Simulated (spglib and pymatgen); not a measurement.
Film: TbCd2, P6/mmm (No. 191), a = b = 4.9279 Å, c = 3.4745 Å, α = β = 90.00°, γ = 120.00°.

Substrate: InP, F-43m (No. 216), a = b = c = 5.9039 Å, α = β = γ = 90.00°; face (111).

Task: How well do low-index faces of TbCd2 match InP (111)? Give a small common cell within about 3 % in length and 1 % in angle.

Result: One answer among several that fit: lattice matching after Zur and McGill, cells up to 250 Å², about 3 % in length and 1 % in angle, strain as put on the film; geometry alone, chemistry at the interface ignored.

```csv
film face,film meshes,substrate meshes,area (Å²),side 1 (Å),side 2 (Å),angle (°),strain 1 (%),strain 2 (%)
(001),3,4,60.4,8.35,8.35,60.0,-2.2,-2.2
(100),none,–,–,–,–,–,–,–
(110),none,–,–,–,–,–,–,–
(101),8,14,211.3,11.05,19.13,90.0,+0.4,-2.9
```

InP: Structure: Materials Project mp-20351, relaxed with DFT.

Coordinates from mp-30497 of the Materials Project (computed, not measured). Analysis: spglib and pymatgen, 0.01 Å.
